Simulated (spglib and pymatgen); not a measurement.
Space group P6₃/mcm (No. 193); a = 8.4955 Å, b = 8.4955 Å, c = 5.7813 Å, α = 90.00°, β = 90.00°, γ = 120.00°

```tsv
atom	site	symmetry	x	y	z
Zr	6g	m2m	0.2548	0.2548	0.7500
Zr	4d	3.2	0.3333	0.6667	0.0000
Sb	6g	m2m	0.3865	0.3865	0.2500
```

Question: List all atoms of the conventional cell.

Answer: 16 atoms, in fractional coordinates:

| atom | x | y | z |
|---|---|---|---|
| Zr | 0.0000 | 0.2548 | 0.2500 |
| Zr | 0.0000 | 0.7452 | 0.7500 |
| Zr | 0.2548 | 0.0000 | 0.2500 |
| Zr | 0.2548 | 0.2548 | 0.7500 |
| Zr | 0.7452 | 0.0000 | 0.7500 |
| Zr | 0.7452 | 0.7452 | 0.2500 |
| Zr | 0.3333 | 0.6667 | 0.0000 |
| Zr | 0.3333 | 0.6667 | 0.5000 |
| Zr | 0.6667 | 0.3333 | 0.0000 |
| Zr | 0.6667 | 0.3333 | 0.5000 |
| Sb | 0.0000 | 0.3865 | 0.7500 |
| Sb | 0.0000 | 0.6135 | 0.2500 |
| Sb | 0.3865 | 0.0000 | 0.7500 |
| Sb | 0.3865 | 0.3865 | 0.2500 |
| Sb | 0.6135 | 0.0000 | 0.2500 |
| Sb | 0.6135 | 0.6135 | 0.7500 |

Coordinates from mp-2649 of the Materials Project (computed, not measured). (spglib and pymatgen; tolerance 0.01 Å.)
